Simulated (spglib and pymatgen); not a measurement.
## NdSiPt₃ in P4mm

Space group P4mm (No. 99); a = b = 4.0976 Å, c = 5.4522 Å, α = β = γ = 90.00°

```tsv
atom	site	symmetry	x	y	z
Nd	1b	4mm	0.5000	0.5000	0.6995
Si	1a	4mm	0.0000	0.0000	0.9687
Pt	2c	2mm.	0.0000	0.5000	0.1955
Pt	1a	4mm	0.0000	0.0000	0.5490
```

The cell is strained by -2 % along [100]; perpendicular directions and fractional coordinates are kept.

Problem. Which space group has the crystal after this change?

Solution. Orthorhombic, point group mm2 (order 4, from 8), Pearson symbol oP5. Geometry alone; nothing is said of energy. Sites in one of the equivalent settings:

Space group Pmm2 (No. 25); a = 4.016 Å, b = 4.098 Å, c = 5.452 Å, α = β = γ = 90.00°

```
atom  site  symmetry       x       y       z
----  ----  --------  ------  ------  ------
Nd      1d       mm2  0.5000  0.5000  0.6995
Si      1a       mm2  0.0000  0.0000  0.9687
Pt      1c       mm2  0.5000  0.0000  0.1955
Pt      1b       mm2  0.0000  0.5000  0.1955
Pt      1a       mm2  0.0000  0.0000  0.5490
```

The structure is the DFT-relaxed one (GGA, GGA+U or r2SCAN) of Materials Project entry mp-1206778. (spglib and pymatgen; tolerance 0.01 Å.)
